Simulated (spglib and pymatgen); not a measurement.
```yaml
crystal:
  lattice:
    - [8.93111, 0.00000, 0.00000]
    - [-4.46555, 7.73457, 0.00000]
    - [0.00000, 0.00000, 3.59360]
  atoms:
    - { symbol: Tb, position: [0.00000, 0.00000, 0.00000] }
    - { symbol: Tb, position: [0.33333, 0.66667, 0.50000] }
    - { symbol: Co, position: [0.09847, 0.39243, 0.00000] }
    - { symbol: Co, position: [0.29397, 0.90153, 0.00000] }
    - { symbol: Co, position: [0.60757, 0.70603, 0.00000] }
    - { symbol: Co, position: [0.04837, 0.76553, 0.50000] }
    - { symbol: Co, position: [0.71717, 0.95163, 0.50000] }
    - { symbol: Co, position: [0.23447, 0.28283, 0.50000] }
    - { symbol: Co, position: [0.81967, 0.60583, 0.00000] }
    - { symbol: Co, position: [0.78617, 0.18033, 0.00000] }
    - { symbol: Co, position: [0.39417, 0.21383, 0.00000] }
    - { symbol: Co, position: [0.89227, 0.43213, 0.50000] }
    - { symbol: Co, position: [0.53987, 0.10773, 0.50000] }
    - { symbol: Co, position: [0.56787, 0.46013, 0.50000] }
    - { symbol: P, position: [0.77677, 0.73583, 0.50000] }
    - { symbol: P, position: [0.95907, 0.22323, 0.50000] }
    - { symbol: P, position: [0.26417, 0.04093, 0.50000] }
    - { symbol: P, position: [0.66667, 0.33333, 0.00000] }
    - { symbol: P, position: [0.07447, 0.63033, 0.00000] }
    - { symbol: P, position: [0.55587, 0.92553, 0.00000] }
    - { symbol: P, position: [0.36967, 0.44413, 0.00000] }
```

Q: Give it as an XYZ file.

A: 
```xyz
21
Lattice="8.9311 0.0000 0.0000 -4.4656 7.7346 0.0000 0.0000 0.0000 3.5936" Properties=species:S:1:pos:R:3 pbc="T T T"
Tb     0.0000     0.0000     0.0000
Tb     0.0000     5.1564     1.7968
Co    -0.8730     3.0353     0.0000
Co    -1.4004     6.9730     0.0000
Co     2.2734     5.4609     0.0000
Co    -2.9866     5.9211     1.7968
Co     2.1555     7.3605     1.7968
Co     0.8310     2.1876     1.7968
Co     4.6152     4.6859     0.0000
Co     6.2160     1.3948     0.0000
Co     2.5655     1.6539     0.0000
Co     6.0392     3.3424     1.7968
Co     4.3405     0.8333     1.7968
Co     3.0169     3.5589     1.7968
P      3.6515     5.6914     1.7968
P      7.5687     1.7266     1.7968
P      2.1765     0.3166     1.7968
P      4.4656     2.5782     0.0000
P     -2.1497     4.8754     0.0000
P      0.8315     7.1586     0.0000
P      1.3182     3.4352     0.0000
```

Structure: Materials Project mp-980937, relaxed with DFT. By spglib and pymatgen, symprec 0.01 Å.
